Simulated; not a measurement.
**NaSrYWO6 (F-43m): the gap under strain at three levels**

Does the cheap functional get the change of gap under strain right for NaSrYWO6 (F-43m)?

Program: an electronic-structure code. Level of theory: a semilocal functional, HSE06 and G0W0, plane waves, PAW. Results are calculated unless marked as measured.

## 1. Starting point

The structure is cubic, space group F-43m (No. 216). The conventional cell has a = 8.344 Å, b = 8.344 Å, c = 8.344 Å, α = 90.00°, β = 90.00°, γ = 90.00°. Nearest to Na lie 12 O at 2.95 Å. Nearest to Sr lie 12 O at 2.95 Å. Nearest to Y lie 6 O at 2.23 Å. Nearest to W lie 6 O at 1.95 Å. O has 1 W at 1.95 Å and 1 Y at 2.23 Å and 2 Sr at 2.95 Å and 2 Na at 2.95 Å nearest. Farther neighbours and most contacts between anions are not listed.

The start is the Materials Project's (PBE, PBE+U or r2SCAN) relaxed structure. Spin-orbit coupling is left out unless a step names it.

## 2. Unstrained: relaxing the ions

Gaps follow bond lengths, so the structure is brought to rest first.

This step: DFT, PBE, plane waves, PAW; PAW set soft_1.

Contents of input.yaml:

```yaml
crystal:
  lattice:
    - [0.0, 4.17201834, 4.17201834]
    - [4.17201834, 0.0, 4.17201834]
    - [4.17201834, 4.17201834, 0.0]
  atoms:
    - { symbol: Na, position: [0.25, 0.25, 0.25] }
    - { symbol: Sr, position: [0.75, 0.75, 0.75] }
    - { symbol: "Y", position: [0.5, 0.5, 0.5] }
    - { symbol: W, position: [0.0, 0.0, 0.0] }
    - { symbol: O, position: [0.76666543, 0.23333457, 0.23333457] }
    - { symbol: O, position: [0.23333457, 0.76666543, 0.76666543] }
    - { symbol: O, position: [0.76666543, 0.76666543, 0.23333457] }
    - { symbol: O, position: [0.23333457, 0.23333457, 0.76666543] }
    - { symbol: O, position: [0.23333457, 0.76666543, 0.23333457] }
    - { symbol: O, position: [0.76666543, 0.23333457, 0.76666543] }
kpoints:
  mp_grid: { grid: [4, 4, 4] }
hamiltonian:
  xc: pbe
  pseudopotentials: { kind: paw, paw: { folder: soft_1 } }
scf:
  occupations: { method: fermi_dirac, width: 0.02 }
relax:
  f_tol: 0.01
output:
  write_density: true
  write_potential: true
  elf: true
  volumetric_format: npy
```

Run with:

```sh
$ dft run input.yaml --threads 2 --pin off --max-ram 92160MiB --backend cuda --events-out ev --progress --plain --runs-dir out --devices 1 --max-vram 13GiB
```

Numbers of over 12 decimals in the logs are rounded to 6 here.

Output:

```text
GPUs: using 1 of 1 available (devices: 1).
Engine: dft, x86_64-unknown-linux-gnu
Pseudopotentials: kind: paw
Pseudopotential: Na, paw, valence charge 9, recommended cutoff 420 eV (normal), soft_1/Na.paw
Pseudopotential: Sr, paw, valence charge 10, recommended cutoff 420 eV (normal), soft_1/Sr.paw
Pseudopotential: Y, paw, valence charge 11, recommended cutoff 420 eV (normal), soft_1/Y.paw
Pseudopotential: W, paw, valence charge 14, recommended cutoff 420 eV (normal), soft_1/W.paw
Pseudopotential: O, paw, valence charge 6, recommended cutoff 420 eV (normal), soft_1/O.paw
Functional definition: PBE
  parameter kappa = 0.804
  parameter beta = 0.066725
  exchange = pbe_x(kappa = kappa, mu = beta*pi^2/3)
  correlation = pbe_c(beta = beta)
device memory: the entry about to start is reckoned to put 2.0 GiB on a device that reports 56.8 GiB free (of which the cap on the GPU budget leaves the run 13.0 GiB)
GPU FFT provider: cuFFT
GPU libraries: cuBLAS 13.8.2, cuFFT 12.4.0, cuSOLVER 12.3.4
Crystal: 10 atoms, lattice volume = 145.234 Å³
Basis set: ecut = 420 eV, 2741 PW (Γ), exchange–correlation on 80×80×80 points (8 copies of the dense FFT grid, shifted against one another)
Bands: 50, of which v1, the nominal top of the filled ones, is band 40 counted from 1 (39 counted from 0)
Symmetry: 24 space group operations
Space group: F-43m (ITA 216), of the structure as read, at distance tolerance 5.3e-5 Å
k-points: 8 of 64 (time reversal used)
Non-local potential: Na, projectors of the file, l = 0: 3, l = 1: 2, l = 2: 1
Non-local potential: Sr, projectors of the file, l = 0: 3, l = 1: 2, l = 2: 2
Non-local potential: Y, projectors of the file, l = 0: 3, l = 1: 2, l = 2: 2, l = 3: 1
Non-local potential: W, projectors of the file, l = 0: 3, l = 1: 2, l = 2: 2, l = 3: 1
Non-local potential: O, projectors of the file, l = 0: 2, l = 1: 2, l = 2: 1
PAW form: soft (Blöchl's): semilocal exchange-correlation on the pseudo side does not see the compensation charge
PAW one-centre angular grid: Na, 110 points (default); XC on 64 Gauss nodes
PAW one-centre angular grid: Sr, 110 points (default); XC on 64 Gauss nodes
PAW one-centre angular grid: Y, 590 points (default); XC on 64 Gauss nodes
PAW one-centre angular grid: W, 590 points (default); XC on 64 Gauss nodes
PAW one-centre angular grid: O, 110 points (default); XC on 64 Gauss nodes
Initial density: superposition of atomic densities (chi_scale 0.1, normalization cell, long waves kept (reshape's long-wave potential 0.02 eV rms))
Initial wavefunctions: pseudopotential atomic-orbital guess
GPU buffer pool allocated for 64000 grid points (all kernels)
GPU transforms: local potential and band sums: pruned to the plane-wave sphere, on 40×40×40
[...]
relax step   4: F+E_penalty+E_count = -22681.79629378 eV  Δ(F+E_penalty+E_count) = -1.848e-7 eV  max|allowed force component| = 1.125e-4 eV/Å  Δτ_max = 0.0000 Å  (2 SCF iters, accepted)
device memory: the entry about to start is reckoned to put 2.4 GiB on a device that reports 56.7 GiB free (of which the cap on the GPU budget leaves the run 13.0 GiB)
NSCF: frozen V_eff on 8 k-points
[...]
SCF converged after 2 iterations
Free energy (F): -22681.796294 eV
Harris-Foulkes:  -22681.796294 eV  (|F-HF|=2.93e-8)
Internal energy: -22681.796294 eV  (E = F + TS)
E sigma→0 (E₀):  -22681.796294 eV
Fermi energy:    8.551682 eV
--- Per-component energies (eV) ---
  E_band       = -669.730822
  E_kinetic    = 2087.348519
  E_local      = -5876.626593  (includes V_loc(G=0)·N_el)
  E_nonlocal   = 824.079339
  E_hartree    = 2041.514305
  E_xc         = -1089.706951
  E_vxc        = -1189.691120  (∫ρ·V_xc dr)
  E_paw        = -15350.688838  (= ΣΔE_a)
  E_vpaw       = -597.875012  (= ΣTr[D̂ρ^β])
  E_aug_tail   = 0.004788  (compensation charges beyond the density's cutoff)
  E_ewald      = -5317.720863
  E_smearing   = -0.000000  (= −TS)
  E_closure    = 0.000000  (closes the sum)
  Σ components = -22681.796294   (vs F -22681.796294, Δ=0.00e0)
--- Forces (eV/Å), atoms counted from 1 ---
  atom   1  Na    -0.00000000     0.00000000    -0.00000000
  atom   2  Sr     0.00000000    -0.00000000     0.00000000
  atom   3  Y     -0.00000000     0.00000000     0.00000000
  atom   4  W      0.00000000     0.00000000    -0.00000000
  atom   5  O      0.00011252    -0.00000000    -0.00000000
  atom   6  O     -0.00011252     0.00000000     0.00000000
  atom   7  O     -0.00000000     0.00000000    -0.00011252
  atom   8  O      0.00000000    -0.00000000     0.00011252
  atom   9  O     -0.00000000     0.00011252    -0.00000000
  atom  10  O     -0.00000000    -0.00011252     0.00000000
  max |Σ_I F_I| component: 5.27e-18 eV/Å
--- Band table (eV; the first three rows and the last of 8) ---
  k-point 0: bands = [... 36 lower, 6.7049, 7.3017, 7.3017, 7.3017, 9.8405, 9.8405, 9.8405, 11.4838, ... 6 higher]
  k-point 1: bands = [... 36 lower, 6.3985, 7.0724, 7.0724, 7.1768, 10.2094, 10.3477, 10.3477, 12.2694, ... 6 higher]
  k-point 2: bands = [... 36 lower, 6.5385, 6.8076, 6.8076, 7.0044, 10.5774, 10.8284, 10.8284, 13.3304, ... 6 higher]
  k-point 7: bands = [... 36 lower, 6.2578, 6.2727, 6.7788, 6.9689, 10.6080, 10.6906, 11.2803, 13.6871, ... 6 higher]
--- Relaxed structure (4 steps of the walk, 4 accepted, 0 SCFs on fresh bases) ---
  F+E_penalty+E_count = -22681.79629378 eV   max|allowed force component| = 1.125e-4 eV/Å
  atoms:
    - { symbol: Na, position: [0.25, 0.25, 0.25] }
    - { symbol: Sr, position: [0.75, 0.75, 0.75] }
    - { symbol: Y, position: [0.5, 0.5, 0.5] }
    - { symbol: W, position: [0, 0, 0] }
    - { symbol: O, position: [0.767963, 0.232037, 0.232037] }
    - { symbol: O, position: [0.232037, 0.767963, 0.767963] }
    - { symbol: O, position: [0.767963, 0.767963, 0.232037] }
    - { symbol: O, position: [0.232037, 0.232037, 0.767963] }
    - { symbol: O, position: [0.232037, 0.767963, 0.232037] }
    - { symbol: O, position: [0.767963, 0.232037, 0.767963] }
```

It took 13 s on 1 × NVIDIA H100 80GB HBM3 (shared by 6 runs) with 2 threads of AMD EPYC 7R13 (Zen 3), shared host; peak memory 1 GiB; 11 s of CPU time.

Relaxation path:

| step | energy less that of the first step (eV) | largest force component (eV/Å) |
| --- | --- | --- |
| 1 | 0.0000 | 0.4549 |
| 2 | -0.0140 | 0.1076 |
| 3 | -0.0148 | 0.0001 |
| 4 | -0.0148 | 0.0001 |

The run keeps the 24 symmetry operations that it works with, so distortions that break them were not tested.

The atoms that moved most (Å):

| atom | dx | dy | dz | length |
| --- | --- | --- | --- | --- |
| O7 | 0.000 | 0.000 | 0.011 | 0.011 |
| O6 | 0.011 | 0.000 | 0.000 | 0.011 |
| O10 | 0.000 | 0.011 | 0.000 | 0.011 |
| O8 | 0.000 | 0.000 | -0.011 | 0.011 |
| O9 | 0.000 | -0.011 | 0.000 | 0.011 |
| O5 | -0.011 | 0.000 | 0.000 | 0.011 |

## 3. Unstrained: PBE

Contents of input.yaml:

```yaml
crystal:
  lattice:
    - [0.0, 4.17201834, 4.17201834]
    - [4.17201834, 0.0, 4.17201834]
    - [4.17201834, 4.17201834, 0.0]
  atoms:
    - { symbol: Na, position: [0.25, 0.25, 0.25] }
    - { symbol: Sr, position: [0.75, 0.75, 0.75] }
    - { symbol: "Y", position: [0.5, 0.5, 0.5] }
    - { symbol: W, position: [0.0, 0.0, 0.0] }
    - { symbol: O, position: [0.7679626233, 0.2320373767, 0.2320373767] }
    - { symbol: O, position: [0.2320373767, 0.7679626233, 0.7679626233] }
    - { symbol: O, position: [0.7679626233, 0.7679626233, 0.2320373767] }
    - { symbol: O, position: [0.2320373767, 0.2320373767, 0.7679626233] }
    - { symbol: O, position: [0.2320373767, 0.7679626233, 0.2320373767] }
    - { symbol: O, position: [0.7679626233, 0.2320373767, 0.7679626233] }
kpoints:
  mp_grid: { grid: [6, 6, 6] }
  band_path:
    path:
      - [0.0, 0.0, 0.0]
      - [-0.5, -0.5, 0.0]
      - [-0.375, -0.375, 0.25]
      - [-0.375, 0.0, 0.375]
      - [0.0, 0.0, 0.5]
      - [-0.5, -0.25, 0.25]
      - [-0.25, -0.25, 0.0]
    npoints: 1
hamiltonian:
  xc: pbe
  pseudopotentials: { kind: paw, paw: { folder: soft_1 } }
scf:
  occupations: { method: fermi_dirac, width: 0.02 }
  n_extra_bands: 7
output:
  eigenvalues: true
  forces: true
  stress: true
```

Output:

```text
[...]
GPUs: using 1 of 1 available (devices: 1).
[...]
GPU FFT provider: cuFFT
GPU libraries: cuBLAS 13.8.2, cuFFT 12.4.0, cuSOLVER 12.3.4
Crystal: 10 atoms, lattice volume = 145.234 Å³
Basis set: ecut = 420 eV, 2741 PW (Γ), exchange–correlation on 80×80×80 points (8 copies of the dense FFT grid, shifted against one another)
Bands: 47, of which v1, the nominal top of the filled ones, is band 40 counted from 1 (39 counted from 0)
Symmetry: 24 space group operations
[...]
k-points: 16 of 216 (time reversal used)
[...]
GPU buffer pool allocated for 64000 grid points (all kernels)
[...]
SCF iter   1: F=—  HF=-22688.111385 eV  |F-HF|=—  |Δ(HF+E_count)|=         —  Δρ=8.58e-2  dr2=2.47e1  ethr=3.10e-3  ⟨swp⟩=11.2  Hψ=3654  notcnv=0
[...]
SCF iter  10: F=-22681.797266 eV  HF=-22681.797266 eV  |F-HF|=1.78e-9  |Δ(HF+E_count)|=   1.79e-7  Δρ=4.07e-6  dr2=4.55e-8  ethr=1.25e-10  ⟨swp⟩=14.1  Hψ=4765  notcnv=0
SCF 1 converged in 10 iterations: F = -22681.797266 eV  dr2 = 4.55e-8
[...]
NSCF: frozen V_eff on 7 k-points
SCF converged after 10 iterations
Free energy (F): -22681.797266 eV
[...]
Internal energy: -22681.797266 eV  (E = F + TS)
E sigma→0 (E₀):  -22681.797266 eV
Fermi energy:    8.552382 eV
[...]
--- Forces (eV/Å), atoms counted from 1 ---
  atom   1  Na    -0.00000000     0.00000000    -0.00000000
  atom   2  Sr     0.00000000     0.00000000     0.00000000
  atom   3  Y     -0.00000000     0.00000000    -0.00000000
  atom   4  W      0.00000000     0.00000000    -0.00000000
  atom   5  O      0.00077064    -0.00000000    -0.00000000
  atom   6  O     -0.00077064     0.00000000    -0.00000000
  atom   7  O     -0.00000000     0.00000000    -0.00077064
  atom   8  O      0.00000000    -0.00000000     0.00077064
  atom   9  O      0.00000000     0.00077064    -0.00000000
  atom  10  O     -0.00000000    -0.00077064     0.00000000
  max |Σ_I F_I| component: 1.28e-17 eV/Å
--- Stress (GPa, compression-positive) ---
       -2.438900      -0.000000      -0.000000
        0.000000      -2.438900       0.000000
       -0.000000       0.000000      -2.438900
  P = ⅓ Tr σ = -2.4389 GPa (-24.389 kbar)
--- Band table (eV; the first three rows and the last of 16) ---
  k-point 0: bands = [... 36 lower, 6.7044, 7.3011, 7.3011, 7.3011, 9.8408, 9.8408, 9.8408, 11.4836, ... 3 higher]
  k-point 1: bands = [... 36 lower, 6.5293, 7.1887, 7.1887, 7.2420, 10.0294, 10.1026, 10.1026, 11.8635, ... 3 higher]
  k-point 2: bands = [... 36 lower, 6.4529, 6.9471, 6.9471, 7.1001, 10.3906, 10.5867, 10.5867, 12.7276, ... 3 higher]
  k-point 15: bands = [... 36 lower, 6.2016, 6.3846, 6.5658, 7.1099, 10.2567, 10.9908, 11.2809, 13.6956, ... 3 higher]
```

The job ended after 13 s (1 × NVIDIA H100 80GB HBM3 (shared by 6 runs) with 2 threads; peak memory 0.97 GiB).

Reading the cycles: dr2 is the Hartree energy of the density residual (eV), the measure of convergence; HF is the Harris–Foulkes estimate of the energy, which meets the free energy F at convergence.

This step gave:

```
pressure             : -2.439 GPa
gap                  : 2.503 eV
valence top at       : Γ
conduction bottom at : X
least direct gap     : 2.529 eV
```

The gap is indirect, with the least direct gap 0.03 eV higher.

## 4. Unstrained: G0W0

Now the one-shot GW correction: screening in the RPA, then the self-energy of the levels asked for. This step takes PAW set soft_1 files.

This step: G0W0 on PBE, plane waves, PAW; PAW set soft_1.

input.yaml, the sections that differ from step 3:

```yaml
kpoints:
  mp_grid: { grid: [4, 4, 4] }
scf:
  occupations: { method: fixed }
gw:
  n_empty_bands: 546
  ecut_chi: 140
  qp_bands: [v3, c3]
  qp_kpoints: band_edges
  screening: { model: contour_deformation }
# crystal, hamiltonian: as in step 3
# output: removed
```

Output:

```text
GPUs: using 1 of 1 available (devices: 1).
[...]
GPU FFT provider: cuFFT
GPU libraries: cuBLAS 13.8.2, cuFFT 12.4.0, cuSOLVER 12.3.4
Crystal: 10 atoms, lattice volume = 145.234 Å³
Basis set: ecut = 420 eV, 2741 PW (Γ)
Bands: 50, of which v1, the nominal top of the filled ones, is band 40 counted from 1 (39 counted from 0)
Symmetry: 24 space group operations
[...]
k-points: 8 of 64 (time reversal used)
[...]
GPU buffer pool allocated for 64000 grid points (all kernels)
[...]
SCF iter   1: F=—  HF=-22688.112082 eV  |F-HF|=—  |Δ(HF+E_count)|=         —  Δρ=8.57e-2  dr2=2.48e1  ethr=3.10e-3  ⟨swp⟩=5.5  Hψ=1480  notcnv=0  defer=54
[...]
SCF iter  10: F=-22681.796365 eV  HF=-22681.796365 eV  |F-HF|=1.63e-8  |Δ(HF+E_count)|=   2.38e-7  Δρ=4.00e-6  dr2=5.30e-8  ethr=1.25e-10  ⟨swp⟩=12.6  Hψ=2049  notcnv=0
SCF 1 converged in 10 iterations: F = -22681.796365 eV  dr2 = 5.30e-8
[...]
G₀W₀ screening: q 1/8
[... further progress lines ...]
[...]
SCF converged after 10 iterations
Free energy (F): -22681.796365 eV
[...]
Internal energy: -22681.796365 eV  (E = F + TS)
E sigma→0 (E₀):  -22681.796365 eV
Fermi energy:    7.301622 eV
[...]
--- Band table (eV; the first three rows and the last of 8) ---
  k-point 0: bands = [... 36 lower, 6.7049, 7.3016, 7.3016, 7.3016, 9.8406, 9.8406, 9.8406, 11.4838, ... 6 higher]
  k-point 1: bands = [... 36 lower, 6.3985, 7.0724, 7.0724, 7.1768, 10.2096, 10.3478, 10.3478, 12.2695, ... 6 higher]
  k-point 2: bands = [... 36 lower, 6.5385, 6.8076, 6.8076, 7.0043, 10.5776, 10.8285, 10.8285, 13.3304, ... 6 higher]
  k-point 7: bands = [... 36 lower, 6.2578, 6.2727, 6.7787, 6.9689, 10.6081, 10.6907, 11.2804, 13.6871, ... 6 higher]
--- G₀W₀: contour deformation, 7 samples at zero and on the imaginary axis and 2 off it, 64 q-points, 546 empty bands' worth ---
  eigenvalues of the whole cell's RPA ε∞ on this k-mesh (on a slab, of 1 + 4πα/V) = 4.3246, 4.3246, 4.3246; static W/v taken at q = 0 is 0.231236
  gw.qp_kpoints: band_edges: 8 of 8 stored k-points solved, in 1 pass; an edge of the gap read off the rows below is read off those points alone
    ik  band        ε_KS         Σx   Σc(E_QP)       V_xc       Z   E_QP_lin       E_QP  E_QP is
     0    38      7.3016   -25.7744     4.5124   -20.6885  0.7231     6.7218     6.7281  root
     0    39      7.3016   -25.7744     4.5124   -20.6885  0.7231     6.7218     6.7281  root
     0    40      7.3016   -25.7744     4.5124   -20.6885  0.7231     6.7218     6.7281  root
     0    41      9.8406   -13.2096    -4.2346   -18.2033  0.7880    10.6069    10.5997  root
     0    42      9.8406   -13.2096    -4.2346   -18.2033  0.7880    10.6069    10.5997  root
     0    43      9.8406   -13.2096    -4.2346   -18.2033  0.7880    10.6069    10.5997  root
     1    38      7.0724   -25.3748     4.5221   -20.2435  0.7220     6.4556     6.4632  root
     1    39      7.0724   -25.3748     4.5221   -20.2435  0.7220     6.4556     6.4632  root
[...]
7    40      6.9689   -25.2249     4.5705   -20.0276  0.7197     6.3337     6.3421  root
     7    41     10.6081   -14.8540    -4.3626   -20.0721  0.7696    11.4750    11.4637  root
     7    42     10.6907   -15.3682    -4.2903   -20.5282  0.7653    11.5722    11.5604  root
     7    43     11.2804   -16.8059    -4.4854   -22.2695  0.7473    12.2775    12.2587  root
```

Run time: 29 s. Hardware: 1 × NVIDIA H100 80GB HBM3 (shared by 6 runs) with 2 threads; peak memory 1.9 GiB.

This step gave:

- bands summed: 586
- RPA ε∞ on this mesh (eigenvalues): 4.325, 4.325, 4.325
- plane waves in the screening matrix: 537
- q-points in the mesh: 64
- G0W0 gap on the mesh: 3.828 eV
- k of the valence top: 0, 0, 0
- k of the conduction bottom: 0, -0.5, -0.5
- starting gap on the mesh: 2.502 eV
- Z at the valence top: 0.7231
- Z at the conduction bottom: 0.7891
- least direct G0W0 gap on the computed points: 3.858 eV

The gap on the mesh goes from 2.50 eV to 3.83 eV, a correction of +1.33 eV. Between the two edge states, bare exchange in place of the xc potential would open the gap by 10.21 eV, and correlation takes back 8.88 eV.

## 5. Unstrained: HSE06

The screened hybrid is the usual rung above semilocal functionals: a quarter of exact exchange, cut off beyond a few ångström.

This step: DFT, HSE06, plane waves, PAW; PAW set soft_1.

input.yaml, as its differences from that of step 4:

```diff
@@ -18,4 +18,14 @@
   mp_grid: { grid: [4, 4, 4] }
+  band_path:
+    path:
+      - [0.0, 0.0, 0.0]
+      - [-0.5, -0.5, 0.0]
+      - [-0.375, -0.375, 0.25]
+      - [-0.375, 0.0, 0.375]
+      - [0.0, 0.0, 0.5]
+      - [-0.5, -0.25, 0.25]
+      - [-0.25, -0.25, 0.0]
+    npoints: 1
 hamiltonian:
-  xc: pbe
+  xc: hse06
   pseudopotentials: { kind: paw, paw: { folder: soft_1 } }
@@ -23,7 +33,4 @@
   occupations: { method: fixed }
-gw:
-  n_empty_bands: 546
-  ecut_chi: 140
-  qp_bands: [v3, c3]
-  qp_kpoints: band_edges
-  screening: { model: contour_deformation }
+  n_extra_bands: 7
+output:
+  eigenvalues: true
```

Output:

```text
[...]
GPUs: using 1 of 1 available (devices: 1).
[...]
davidson cushion auto → on  (no smearing: the cushion is to keep the highest requested band from converging to the state above it; pin scf.eigensolver.cushion to override)
[...]
GPU FFT provider: cuFFT
GPU libraries: cuBLAS 13.8.2, cuFFT 12.4.0, cuSOLVER 12.3.4
Crystal: 10 atoms, lattice volume = 145.234 Å³
Basis set: ecut = 420 eV, 2741 PW (Γ)
Bands: 47, of which v1, the nominal top of the filled ones, is band 40 counted from 1 (39 counted from 0)
Symmetry: 24 space group operations
[...]
k-points: 8 of 64 (time reversal used)
[...]
GPU buffer pool allocated for 64000 grid points (all kernels)
[...]
SCF iter   1: F=—  HF=-22688.057992 eV  |F-HF|=—  |Δ(HF+E_count)|=         —  Δρ=8.58e-2  dr2=2.50e1  ethr=1.00e-1  ⟨swp⟩=6.9  Hψ=1168  notcnv=0
[...]
hybrid outer 2: dexx = +2.123e-6 eV, tail = 1.58e-7 eV, Δε = 1.06e-2 eV (about 5.39e-4 eV left of the loop's levels)
[...]
hybrid SCF converged: 2 outer / 10 inner (+7 warm-up), last move |dexx| = 2.12e-6 eV, tail = 1.58e-7 eV
Stability not checked: this state was not tested for a lower state beside it, because the functional holds exact exchange (a hybrid, or Hartree-Fock), whose exchange loop this test does not read (fock_operator; see scf.lower_state_search)
Free energy (F): -22686.347194 eV
Frozen-core exchange: fock
[...]
Internal energy: -22686.347194 eV  (E = F + TS)
E sigma→0 (E₀):  -22686.347194 eV
Fermi energy:    6.247196 eV
[...]
--- Band table (eV; the first three rows and the last of 8) ---
  k-point 0: bands = [... 36 lower, 5.5881, 6.2472, 6.2472, 6.2472, 10.1230, 10.1230, 10.1230, 11.9511, ... 3 higher]
  k-point 1: bands = [... 36 lower, 5.2839, 6.0018, 6.0018, 6.1095, 10.5088, 10.6480, 10.6480, 12.7575, ... 3 higher]
  k-point 2: bands = [... 36 lower, 5.4468, 5.7118, 5.7118, 5.9151, 10.8987, 11.1653, 11.1653, 13.9711, ... 3 higher]
  k-point 7: bands = [... 36 lower, 5.0963, 5.1192, 5.7077, 5.8807, 10.9339, 11.0051, 11.6560, 14.3584, ... 3 higher]
```

Elapsed: 38 s, on 1 × NVIDIA H100 80GB HBM3 (shared by 6 runs) with 2 threads; peak memory 1.4 GiB.

Numbers from this step:

```
gap                     : 3.845 eV
valence top at          : Γ
conduction bottom at    : X
least direct gap        : 3.869 eV
exact-exchange fraction : 0.25
```

The gap stands +1.34 eV against PBE.

[end of part 1 of 4]

[Paths, hosts, dates, memory and timing lines, banners, echoed tables and standing remarks are left out of the program output.]

[Logs are printed without paths, hosts, clocks, repeated set-up lines and the standing remarks that a program may print on its own settings, such as how far it seeks lower states.]

[Runs of the session that timed out or met a known fault of the program may be left out.]

[Cells called generated may have been cut or substituted from an entry of the Crystallography Open Database or the Materials Project.]

[Hosts, paths, dates, database ids (printed as entryN), source tags and the programs' standing remarks are cut or masked in the printed files.]
